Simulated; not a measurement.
AlCl2, SMILES [Cl][Al+][Cl], charge +1.

Coordinates come from a ωB97X-D3(BJ)/def2-TZVP optimisation. The spin state was assumed, not searched. The isomer is the one that the SMILES or the coordinates give; other isomers of the formula were not compared.

Two levels are set side by side: PBE/def2-TZVPD and CAM-B3LYP/def2-TZVPD. Energy differences of separate SCF runs at the same geometry; the states with an electron removed or added have multiplicity 2 and 2. Differences are taken from unrounded values.

| quantity | CAM-B3LYP | PBE | PBE minus CAM-B3LYP |
|---|---|---|---|
| vertical ionisation energy (eV) | 18.50 | 17.80 | -0.70 |
| vertical electron affinity (eV) | 6.82 | 6.83 | 0.01 |
| vertical singlet–triplet gap (eV) | 5.52 | 4.81 | -0.71 |
